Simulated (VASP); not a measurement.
# NiO: structure and properties in VASP, part 2 of 2

Aim: relax NiO, then compute properties on the relaxed cell. The start is a cell from a database of measured crystal structures.

VASP 6.6.1, plane waves and PAW; the level of theory is named at each step.

Still holding for the runs below: The magnetic order is the lowest of the few collinear ones that converged above; longer or canted patterns were not tried. With U or an open f shell each start may have settled in an orbital state of its own, so the order itself isn't shown. The cell is doubled for it, so bands and modes from the zone boundary of the chemical cell fold onto Γ and the labels are those of the larger cell.

So far, gap on the k-mesh (eV): step 2 (magnetic start: ferromagnetic) 1.92; step 3 (magnetic start: antiferromagnetic, q = (0, 0, 1/2)) 3.16; step 4 (magnetic start: antiferromagnetic, q = (1/2, 1/2, 0)) 2.04; step 6 (full relaxation (PBE + D3(BJ) + U)) 3.17; step 7 (density, ELF and potential (PBE + D3(BJ) + U)) 3.17.

### Step 9. Density of states (PBE + D3(BJ) + U)

Here the states are counted by energy and projected on the atoms. The mesh is finer than in the run before.

The input, INCAR:

```
SYSTEM = NiO
PREC = Accurate
ENCUT = 520
EDIFF = 1E-06
NELM = 100
ISMEAR = -5
SIGMA = 0.05
LREAL = .FALSE.
ALGO = Normal
GGA = PE
IVDW = 12
NBANDS = 32
ISPIN = 2
MAGMOM = 1.688 -1.688 0 0
LDAU = .TRUE.
LDAUTYPE = 2
LDAUL = 2 -1
LDAUU = 5 0
LDAUJ = 0 0
LDAUPRINT = 1
LASPH = .TRUE.
LMAXMIX = 4
LORBIT = 11
LWAVE = .FALSE.
LCHARG = .FALSE.
KPAR = 4
NEDOS = 2001
```

The input, POSCAR:

```
NiO
1.0
    0.0000000000      2.0829255300      2.0829255300
    2.0829255300      0.0000000000      2.0829255300
    4.1646130828      4.1646130828      0.0012379773
Ni O
2 2
Direct
    0.0000000000      0.0000000000      0.0000000000
    0.0000000000      0.0000000000      0.5000000000
    0.5000000000      0.5000000000      0.2500000000
    0.5000000000      0.5000000000      0.7500000000
```

The input, KPOINTS:

```
Automatic mesh
0
Gamma
14 14 14
0 0 0
```

Potentials, in the order of the species: Ni and O (PBE family, release 64).

Command:

```console
$ mpirun -np 4 vasp_std
```

Wall time 83 s (4 MPI ranks of Intel Xeon 6975P-C (Granite Rapids), shared host); peak memory 2.4 GiB.

Numbers from this step:

- irreducible k-points: 288
- Fermi energy: 6.529 eV
- pressure: 0.02254 GPa
- conduction bottom at k: -0.2143, -0.2143, 0.07143
- least direct gap at k: -0.1429, 0, 0.3571
- gap on the k-mesh: 3.147 eV
- least direct gap on the k-mesh: 3.583 eV

The density of states has structure finer than the step of the table below, so its rows give means over 1 eV, whole bins alone (the curve runs from -12.0 to 11.1 eV). Peaks (eV: height): total -5.6: 14.6, -1.5: 9.77, -0.8: 7.67, 3.8: 9.12; Ni d -5.6: 10.1, -3.0: 5.99, -1.5: 6.03, 3.8: 7.43; O p -5.6: 2.58, -2.1: 1.79, -1.5: 2.45, -0.8: 3.41; Ni p -5.6: 0.255, -5.1: 0.356, -2.2: 0.168, -0.8: 0.271; Ni s -6.2: 0.397, -1.5: 0.287, 8.3: 0.410, 10.4: 0.329.

States under -12.0 eV and over 11.1 eV are left out; both spin channels agree and are summed. Density of states against energy, zero at the valence-band top; means over each step; values in states/eV/cell:

```
energy (eV)  total     Ni d     O p     Ni p     Ni s
         -8      0        0       0        0        0
         -7  0.275   0.0772  0.0820  0.00308   0.0406
         -6   4.51     2.51    1.01    0.110    0.189
         -5   3.38     1.63   0.862    0.175   0.0902
         -4   3.45     2.39   0.535   0.0793   0.0307
         -3   4.48     3.58   0.509   0.0591   0.0341
         -2   6.37     4.00    1.50    0.132    0.152
         -1   4.84     2.01    2.05    0.146   0.0458
          0  0.765    0.225   0.415   0.0212  0.00181
          1      0        0       0        0        0
          2      0        0       0        0        0
          3  0.429    0.343  0.0231  0.00386   0.0179
          4   3.62     2.93   0.402   0.0414   0.0417
          5  0.106  0.00583  0.0203  0.00489   0.0281
          6  0.208  0.00925  0.0493   0.0152   0.0480
          7  0.462   0.0182   0.103   0.0633   0.0785
          8   1.02   0.0390   0.193    0.145    0.228
          9   1.23   0.0419   0.222    0.163    0.352
         10  0.905   0.0344   0.165    0.122    0.279
```

The gap on this mesh is 3.15 eV. In the top eV of the valence band the largest shares in the PAW spheres are O p 48 % and Ni d 36 %. The rest lies in smaller channels or between the spheres.

### Step 10. Vibrations at Γ (PBE + D3(BJ) + U)

Zone-centre modes test whether the atoms sit at a minimum within this cell. IBRION = 6 takes the force constants from differences of forces between displaced cells, so the forces must be tight.

INCAR, as its differences from that of step 9:

```diff
@@ -3,5 +3,5 @@
 ENCUT = 520
-EDIFF = 1E-06
+EDIFF = 1E-08
 NELM = 100
-ISMEAR = -5
+ISMEAR = 0
 SIGMA = 0.05
@@ -11,3 +11,3 @@
 IVDW = 12
-NBANDS = 32
+NBANDS = 24
 ISPIN = 2
@@ -26,2 +26,6 @@
 KPAR = 4
-NEDOS = 2001
+IBRION = 6
+NFREE = 2
+POTIM = 0.015
+ISIF = 2
+NSW = 1
```

POSCAR is that of step 9.

The input, KPOINTS:

```
Automatic mesh
0
Gamma
9 9 9
0 0 0
```

Command:

```console
$ mpirun -np 4 vasp_std
```

Run time: 2.8 min. Hardware: 4 MPI ranks; peak memory 2.3 GiB; 11 min of CPU time.

The last energy, forces, stress and levels in OUTCAR belong to the last displaced cell, not to the cell of POSCAR.

Numbers from this step:

```
bands                     : 24
irreducible k-points      : 85
pressure of the cell      : 0.02841 GPa
largest force of the cell : 0 eV/Å
```

Transverse limit, no LO-TO splitting. The modes at Γ (shares of kinetic energy by element, %):

```
mode  frequency (cm⁻¹)  Ni %  O %
   1              -0.1    79   21
   2              -0.1    79   21
   3              -0.1    79   21
   4             198.0   100    0
   5             198.0   100    0
   6             321.4   100    0
   7             332.5     0  100
   8             332.5     0  100
   9             370.0    21   79
  10             381.1    21   79
  11             381.1    21   79
  12             540.0     0  100
```

Displacements in mode 5 (198.0 cm⁻¹), the largest set to 1:
```
Ni1 -0.62  1.00  0.38
Ni2  0.62 -1.00 -0.38
O3   0.00  0.00  0.00
O4   0.00  0.00  0.00
```

Displacements in mode 9 (370.0 cm⁻¹), the largest set to 1:
```
Ni1  0.27  0.27 -0.27
Ni2  0.27  0.27 -0.27
O3  -1.00 -1.00  1.00
O4  -1.00 -1.00  1.00
```

The three acoustic modes lie within 0.1 cm⁻¹ of zero, and all others are real.

### Step 11. Optical spectrum (PBE + D3(BJ) + U)

LOPTICS sums transitions from filled to empty bands. The mesh is finer than in the run before. NBANDS is raised for it.

INCAR, as its differences from that of step 10:

```diff
@@ -3,3 +3,3 @@
 ENCUT = 520
-EDIFF = 1E-08
+EDIFF = 1E-06
 NELM = 100
@@ -11,3 +11,3 @@
 IVDW = 12
-NBANDS = 24
+NBANDS = 48
 ISPIN = 2
@@ -26,6 +26,4 @@
 KPAR = 4
-IBRION = 6
-NFREE = 2
-POTIM = 0.015
-ISIF = 2
-NSW = 1
+LOPTICS = .TRUE.
+NEDOS = 1500
+CSHIFT = 0.1
```

POSCAR is that of step 10.

The input, KPOINTS:

```
Automatic mesh
0
Gamma
14 14 14
0 0 0
```

Command:

```console
$ mpirun -np 4 vasp_std
```

It took 1.9 min on 4 MPI ranks; peak memory 5.5 GiB.

These are independent-particle spectra without excitons or local fields. Their onset and peaks carry the functional's gap error, and fine structure and low peaks depend on the mesh and on CSHIFT.

Numbers from this step:

* bands: 48
* irreducible k-points: 288
* Fermi energy: 6.733 eV
* pressure: 0.03468 GPa

The imaginary dielectric function, xx by photon energy; read off at these points:

photon energy (eV), imaginary dielectric function, xx and a bar:
```
     0.00        0.0 
     0.50        0.0 
     1.00        0.0 
     1.50        0.1 
     2.00        0.1 
     2.50        0.1 
     3.00        0.3 #
     3.50        1.2 ###
     4.00        8.4 ####################
     4.50       12.7 ##############################
     5.00        5.6 #############
     5.50        2.9 #######
     6.00        2.7 ######
     6.50        2.3 #####
     7.00        2.1 #####
     7.50        2.1 #####
     8.00        2.4 ######
     8.50        2.3 #####
     9.00        2.7 ######
     9.50        2.7 ######
    10.00        2.8 #######
    10.50        3.0 #######
    11.00        2.9 #######
    11.50        2.6 ######
    12.00        2.5 ######
    12.50        2.3 #####
    13.00        2.8 #######
    13.50        3.7 #########
    14.00        4.7 ###########
    14.18        5.0 ############
    14.50        4.7 ###########
    15.00        4.0 ##########
    15.50        2.9 #######
    16.00        2.3 ######
    16.50        2.2 #####
    17.00        2.6 ######
    17.50        2.8 #######
    18.00        2.4 ######
    18.50        2.2 #####
    19.00        1.9 ####
    19.50        1.8 ####
    20.00        1.3 ###
    20.50        1.0 ##
    21.00        0.8 ##
    21.50        0.8 ##
    22.00        0.7 ##
    22.50        0.7 ##
    23.00        0.7 ##
    23.50        0.5 #
    24.00        0.5 #
    24.50        0.5 #
```

Real dielectric function, xx against photon energy:

photon energy (eV), real dielectric function, xx and a bar from the least value:
```
      0.0        5.7 ###############
      0.5        5.7 ################
      1.0        5.8 ################
      1.5        6.0 ################
      2.0        6.4 #################
      2.5        6.9 ##################
      3.0        8.0 ####################
      3.5       10.5 ##########################
      4.0       12.5 ##############################
      4.5        3.2 ##########
      5.0       -1.6 
      5.5        0.9 #####
      6.0        1.5 #######
      6.5        2.1 ########
      7.0        2.0 ########
      7.5        2.6 #########
      8.0        2.8 #########
      8.5        2.8 #########
      9.0        2.8 #########
      9.5        2.5 #########
     10.0        2.3 ########
     10.5        2.4 ########
     11.0        1.9 ########
     11.5        2.1 ########
     12.0        1.9 ########
     12.5        2.3 ########
     13.0        2.8 #########
     13.5        3.0 ##########
     14.0        1.9 #######
     14.5        0.5 #####
     15.0       -0.4 ###
     15.5       -0.6 ##
     16.0       -0.4 ###
     16.5        0.3 ####
     17.0        0.4 ####
     17.5       -0.2 ###
     18.0       -0.4 ###
     18.5       -0.6 ##
     19.0       -0.5 ##
     19.5       -0.7 ##
     20.0       -0.7 ##
     20.5       -0.6 ##
     21.0       -0.4 ###
     21.5       -0.2 ###
     22.0       -0.1 ###
     22.5        0.0 ###
     23.0        0.0 ###
     23.5        0.0 ####
     24.0        0.1 ####
     24.5        0.2 ####
```

### Step 12. Core levels (PBE + D3(BJ) + U)

Core levels shift with the potential at each site, so they tell like atoms on unlike sites apart.

INCAR, as its differences from that of step 11:

```diff
@@ -11,3 +11,3 @@
 IVDW = 12
-NBANDS = 48
+NBANDS = 24
 ISPIN = 2
@@ -26,4 +26,2 @@
 KPAR = 4
-LOPTICS = .TRUE.
-NEDOS = 1500
-CSHIFT = 0.1
+ICORELEVEL = 1
```

POSCAR is that of step 11.

The input, KPOINTS:

```
Automatic mesh
0
Gamma
9 9 9
0 0 0
```

Command:

```console
$ mpirun -np 4 vasp_std
```

Wall time 21 s (4 MPI ranks); peak memory 1.1 GiB; 78 s of CPU time.

These are scalar-relativistic Kohn-Sham levels of the ground state, with no core hole, so they are not binding energies.

This step gave:

```
bands                          : 24
irreducible k-points           : 85
Fermi energy                   : 6.775 eV
pressure                       : 0.01745 GPa
valence top at k               : 0, 0, 0.4444
conduction bottom at k         : 0.2222, 0.2222, 0
least direct gap at k          : -0.1111, 0, 0.3333
gap on the k-mesh              : 3.169 eV
least direct gap on the k-mesh : 3.590 eV
```

Kohn-Sham core levels. Core levels, by row:

```
atom  shell  level below the valence-band top (eV)
 Ni1     1s                                   8203
 Ni1     2s                                  973.3
 Ni1     2p                                  836.2
 Ni1     3s                                  102.4
 Ni1     3p                                  62.83
 Ni2     1s                                   8203
 Ni2     2s                                  973.3
 Ni2     2p                                  836.2
 Ni2     3s                                  102.4
 Ni2     3p                                  62.83
  O3     1s                                  504.6
  O4     1s                                  504.6
```

Atoms of one element give levels within 0.1 eV of each other.

### Step 13. A single point (PBE + D3(BJ) + U) with a changed input

A single point gives energy, forces and stress at these settings. Some settings are moved from the usual, to see what they do.

INCAR, as its differences from that of step 12:

```diff
@@ -1,4 +1,4 @@
 SYSTEM = NiO
-PREC = Accurate
-ENCUT = 520
+PREC = Single
+ENCUT = 600
 EDIFF = 1E-06
@@ -26,2 +26,2 @@
 KPAR = 4
-ICORELEVEL = 1
+ISIF = 2
```

POSCAR is that of step 12.

The input, KPOINTS:

```
Automatic mesh
0
Monkhorst-Pack
9 9 9
0 0 0
```

Command:

```console
$ mpirun -np 4 vasp_std
```

Elapsed: 20 s, on 4 MPI ranks; peak memory 0.92 GiB.

The run converged, and its energy and pressure stay near those of the sound run.

Against the sound run on this cell (core levels (PBE + D3(BJ) + U)) the energy at zero smearing moves by -1.4 meV an atom and the pressure by -0.25 GPa.

Settings moved from the usual: ENCUT = 600 and PREC = Single. KPOINTS differs too.

PREC = Single changes the FFT grids.

### Step 14. Outcome

```yaml
relaxed_volume: 9.033 Å³/atom
relaxed_conventional_cell_a_b_c: 4.165, 4.165, 4.165 Å
space_group_after_relaxing_within_0p02_a_lengths_above_averaged_to_it: Fm-3m (No. 225)
moment_of_the_cell_14x14x14_mesh: 0 μB
largest_site_moment_14x14x14_mesh: 1.69 μB on Ni1
band_gap: 3.15 eV, indirect (least direct gap of that run 3.59 eV)
gap_among_the_points_of_the_dos_mesh_alone_an_upper_bound_under_the_path_s_gap_so_the_path_misses_an_edge_or_the_two_runs_hold_unlike_states: 3.15 eV
highest_zone_centre_mode: 540 cm⁻¹
strongest_peak_of_eps_2_mean_over_directions: 4.46 eV
eps_1_at_zero_frequency_no_local_fields_mean: 5.68
shallowest_level_of_the_frozen_cores: Ni1 3p, 62.8 eV deep
```

**Reading.** With PBE + D3(BJ) + U, NiO relaxes to 9.033 Å³/atom in space group Fm-3m, has an indirect gap of 3.15 eV and keeps moments of up to 1.69 μB (14×14×14 mesh). Against the listed cell the volume lies -0.5 %. Band structure (PBE + D3(BJ) + U): On this path the gap is indirect, 3.27 eV, with the valence top at Z and the conduction bottom between P1 and Z. The least direct gap is 3.60 eV. Vibrations at Γ (PBE + D3(BJ) + U): The highest mode in this list at Γ, 540.0 cm⁻¹, is mostly motion of O (100 % of the kinetic energy). Experiment finds a gap of 4 eV (arxiv:1805.05455); the computed 3.15 eV is not graded against it, since spin-orbit coupling, magnetic order or the kind of gap isn't matched to the measurement. Semilocal functionals usually underestimate gaps. Only a few collinear orders were tried, on the cell as listed. Modes at Γ alone can't show that the crystal is stable at other wave vectors, and the LO-TO splitting is not included. No search among competing phases was made, and a listed structure need not be the one stable at ambient conditions. All values are for a static lattice at zero temperature.

[Lines on the potential files, build, host, timing and source positions are cut from VASP's logs without a mark.]

[Logs are printed without paths, hosts, clocks, repeated set-up lines and the standing remarks that a program may print on its own settings, such as how far it seeks lower states.]

[Hosts, paths, dates, database ids (printed as entryN), source tags and the programs' standing remarks are cut or masked in the printed files.]

[A measured line is paired with the nearest computed mode of its activity, which favours agreement.]

[In band tables of VASP the shares of atoms and orbitals are scaled to a sum of 1 inside the atoms' spheres.]
